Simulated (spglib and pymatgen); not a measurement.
Space group Cmcm (No. 63); a = 3.914 Å, b = 9.954 Å, c = 5.513 Å, α = 90.00°, β = 90.00°, γ = 90.00°

```csv
atom,site,symmetry,x,y,z
Sc,4c,m2m,0.0000,0.6878,0.2500
Al,4a,2/m..,0.0000,0.0000,0.0000
Ge,4c,m2m,0.0000,0.3854,0.2500
```

In the conventional cell, repeated periodically, the Ge atom at (0.0000, 0.3854, 0.2500) of the first cell is replaced by Y; no atom relaxes.

Problem. What space group results, and how do the sites split?

Solution. Orthorhombic, point group mm2 (order 4, from 8), Pearson symbol oP12. Sites in one of the equivalent settings:

Space group Pmm2 (No. 25); a = 3.914 Å, b = 5.513 Å, c = 9.954 Å, α = β = γ = 90.00°

```csv
atom,site,symmetry,x,y,z
Sc,1a,mm2,0.0000,0.0000,0.6878
Sc,1d,mm2,0.5000,0.5000,0.8122
Al,2g,m..,0.0000,0.2500,0.0000
Ge,1c,mm2,0.5000,0.0000,0.8854
Y,1b,mm2,0.0000,0.5000,0.6146
Sc,1c,mm2,0.5000,0.0000,0.1878
Sc,1b,mm2,0.0000,0.5000,0.3122
Al,2h,m..,0.5000,0.2500,0.5000
Ge,1a,mm2,0.0000,0.0000,0.3854
Ge,1d,mm2,0.5000,0.5000,0.1146
```

Structure: Materials Project mp-1077599, relaxed with DFT. Analysis: spglib and pymatgen, 0.01 Å.
